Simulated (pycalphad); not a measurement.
Source of the numbers: pycalphad with the COST 507 light-alloy database (1999); pressure 1 atm. The data set is of 1999 and partly superseded. The system is extrapolated from its subsystems; higher-order compounds may be missing. Kinetics are ignored, which matters at the lower temperatures.

### Question
How does the equilibrium phase assembly of Al-1.65Cu-0.93Li-1.04Mg (at.%) change on cooling from 827 °C to 107 °C?

### Answer
| T (°C) | phases above | phases below |
|---|---|---|
| 646.0 | liquid | fcc + liquid |
| 553.0 | fcc + liquid | fcc |
| 483.1 | fcc | ALCU_THETA + fcc |
| 410.4 | ALCU_THETA + fcc | ALCULI_TB + ALCU_THETA + fcc |
| 376.4 | ALCULI_TB + ALCU_THETA + fcc | ALCULI_TB + fcc |
| 356.6 | ALCULI_TB + fcc | ALCULI_TB + fcc + SPHASE |
| 246.4 | ALCULI_TB + fcc + SPHASE | ALCULI_T1 + ALCULI_TB + fcc + SPHASE |
| 147.3 | ALCULI_T1 + ALCULI_TB + fcc + SPHASE | ALCULI_T1 + fcc + SPHASE |
Changes were sought between steps of 40 K, so a narrower field can be missed.

Database names, with the compositions (at.%) that they take in these runs: ALCU_THETA: Al 67 Cu 32; ALCULI_TB: Al 60 Cu 32 Li 8; SPHASE: Al 50 Cu 25 Mg 25; ALCULI_T1: Al 50 Cu 25 Li 25.
